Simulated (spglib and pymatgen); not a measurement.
Space group C2/c (No. 15); a = 6.8140 Å, b = 10.6483 Å, c = 7.6251 Å, α = γ = 90.00°, β = 90.85°

```
atom  site  symmetry       x       y       z
----  ----  --------  ------  ------  ------
Nd      8f         1  0.2671  0.1738  0.3254
Re      4e         2  0.0000  0.4162  0.2500
Re      8f         1  0.3964  0.4073  0.0873
B       8f         1  0.1970  0.0455  0.6318
B       8f         1  0.1274  0.2864  0.0197
B       8f         1  0.3953  0.0456  0.0340
```

### Question
Expand the sites to the full conventional cell.

### Answer
44 atoms, in fractional coordinates:

```csv
atom,x,y,z
Nd,0.2329,0.3262,0.6746
Nd,0.2329,0.6738,0.1746
Nd,0.2671,0.1738,0.3254
Nd,0.2671,0.8262,0.8254
Nd,0.7329,0.1738,0.1746
Nd,0.7329,0.8262,0.6746
Nd,0.7671,0.3262,0.8254
Nd,0.7671,0.6738,0.3254
Re,0.0000,0.4162,0.2500
Re,0.0000,0.5838,0.7500
Re,0.5000,0.0838,0.7500
Re,0.5000,0.9162,0.2500
Re,0.1036,0.0927,0.9127
Re,0.1036,0.9073,0.4127
Re,0.3964,0.4073,0.0873
Re,0.3964,0.5927,0.5873
Re,0.6036,0.4073,0.4127
Re,0.6036,0.5927,0.9127
Re,0.8964,0.0927,0.5873
Re,0.8964,0.9073,0.0873
B,0.1970,0.0455,0.6318
B,0.1970,0.9545,0.1318
B,0.3030,0.4545,0.3682
B,0.3030,0.5455,0.8682
B,0.6970,0.4545,0.1318
B,0.6970,0.5455,0.6318
B,0.8030,0.0455,0.8682
B,0.8030,0.9545,0.3682
B,0.1274,0.2864,0.0197
B,0.1274,0.7136,0.5197
B,0.3726,0.2136,0.9803
B,0.3726,0.7864,0.4803
B,0.6274,0.2136,0.5197
B,0.6274,0.7864,0.0197
B,0.8726,0.2864,0.4803
B,0.8726,0.7136,0.9803
B,0.1047,0.4544,0.9660
B,0.1047,0.5456,0.4660
B,0.3953,0.0456,0.0340
B,0.3953,0.9544,0.5340
B,0.6047,0.0456,0.4660
B,0.6047,0.9544,0.9660
B,0.8953,0.4544,0.5340
B,0.8953,0.5456,0.0340
```

The structure is the DFT-relaxed one (GGA, GGA+U or r2SCAN) of Materials Project entry mp-1190986. Worked out with spglib and pymatgen to 0.01 Å.
